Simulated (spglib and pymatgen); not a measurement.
**Sm₂SO₂ in P-3m1**

Space group P-3m1 (No. 164); a = 3.9031 Å, b = 3.9031 Å, c = 6.7336 Å, α = 90.00°, β = 90.00°, γ = 120.00°

| atom | site | symmetry | x | y | z |
|---|---|---|---|---|---|
| Sm | 2d | 3m. | 0.3333 | 0.6667 | 0.2814 |
| S | 1a | -3m. | 0.0000 | 0.0000 | 0.0000 |
| O | 2d | 3m. | 0.6667 | 0.3333 | 0.3707 |

### Question
Decompose the zone-centre vibrations into irreducible representations and say which are IR or Raman active.

### Answer
Point group -3m, 5 atoms in the primitive cell, 15 modes. Γ = 2A1g + 2Eg + 3A2u + 3Eu. Acoustic: A2u + Eu. IR active: 2A2u + 2Eu. Raman active: 2A1g + 2Eg. Silent: none. (Labels as in phonopy's character tables, standard setting.)

Structure: Materials Project mp-5598, relaxed with DFT. Worked out with spglib and pymatgen to 0.01 Å.
